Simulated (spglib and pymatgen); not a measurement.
## LaY(Co4B)2: one structure

```yaml
crystal:
  lattice:
    - [5.04324, 0.00000, 0.00000]
    - [-2.52162, 4.36757, 0.00000]
    - [0.00000, 0.00000, 6.86372]
  atoms:
    - { symbol: La, position: [0.00000, 0.00000, 0.00000] }
    - { symbol: Y, position: [0.00000, 0.00000, 0.50000] }
    - { symbol: Co, position: [0.50000, 0.00000, 0.70908] }
    - { symbol: Co, position: [0.50000, 0.00000, 0.29092] }
    - { symbol: Co, position: [0.50000, 0.50000, 0.70908] }
    - { symbol: Co, position: [0.50000, 0.50000, 0.29092] }
    - { symbol: Co, position: [0.00000, 0.50000, 0.70908] }
    - { symbol: Co, position: [0.00000, 0.50000, 0.29092] }
    - { symbol: Co, position: [0.33333, 0.66667, 0.00000] }
    - { symbol: Co, position: [0.66667, 0.33333, 0.00000] }
    - { symbol: B, position: [0.33333, 0.66667, 0.50000] }
    - { symbol: B, position: [0.66667, 0.33333, 0.50000] }
```

Problem. Give the reciprocal lattice vectors (with 2π) and the volume of the Brillouin zone.

Solution. rows in 1/Å:
```
1.2459  0.7193  0.0000
0.0000  1.4386  0.0000
0.0000  0.0000  0.9154
```

Zone volume 1.641 Å⁻³.

Problem. Reduce the Γ-centred 10×10×7 Monkhorst–Pack mesh by symmetry and time reversal: how many points are left?

Solution. 56 of 700.

The structure is the DFT-relaxed one (GGA, GGA+U or r2SCAN) of Materials Project entry mp-1222740. Analysis: spglib and pymatgen, 0.01 Å.
